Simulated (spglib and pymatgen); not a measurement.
Space group I4/mmm (No. 139); a = 5.140 Å, b = 5.140 Å, c = 16.991 Å, α = 90.00°, β = 90.00°, γ = 90.00°

```tsv
atom	site	symmetry	x	y	z
Cs	4e	4mm	0.0000	0.0000	0.3568
Mn	2a	4/mmm	0.0000	0.0000	0.0000
Cl	4e	4mm	0.0000	0.0000	0.1485
Cl	4c	mmm.	0.0000	0.5000	0.0000
```

In the conventional cell, repeated periodically, the Mn atom at (0.0000, 0.0000, 0.0000) of the first cell is removed; no atom relaxes.

Task: Give the symmetry of the changed crystal and its independent sites.

Result: Tetragonal, point group 4/mmm (order 16, from 16), Pearson symbol tP13. (No energy is implied.) Sites in one of the equivalent settings:

Space group P4/mmm (No. 123); a = b = 5.140 Å, c = 16.991 Å, α = β = γ = 90.00°

```json
[
 {"atom": "Cs", "site": "2g", "symmetry": "4mm", "x": "0.0000", "y": "0.0000", "z": "0.3568"},
 {"atom": "Cs", "site": "2h", "symmetry": "4mm", "x": "0.5000", "y": "0.5000", "z": "0.1432"},
 {"atom": "Cl", "site": "2g", "symmetry": "4mm", "x": "0.0000", "y": "0.0000", "z": "0.1485"},
 {"atom": "Cl", "site": "2h", "symmetry": "4mm", "x": "0.5000", "y": "0.5000", "z": "0.3515"},
 {"atom": "Cl", "site": "2f", "symmetry": "mmm.", "x": "0.0000", "y": "0.5000", "z": "0.0000"},
 {"atom": "Mn", "site": "1d", "symmetry": "4/mmm", "x": "0.5000", "y": "0.5000", "z": "0.5000"},
 {"atom": "Cl", "site": "2e", "symmetry": "mmm.", "x": "0.0000", "y": "0.5000", "z": "0.5000"}
]
```

The structure is the DFT-relaxed one (GGA, GGA+U or r2SCAN) of Materials Project entry mp-1025252. Worked out with spglib and pymatgen to 0.01 Å.
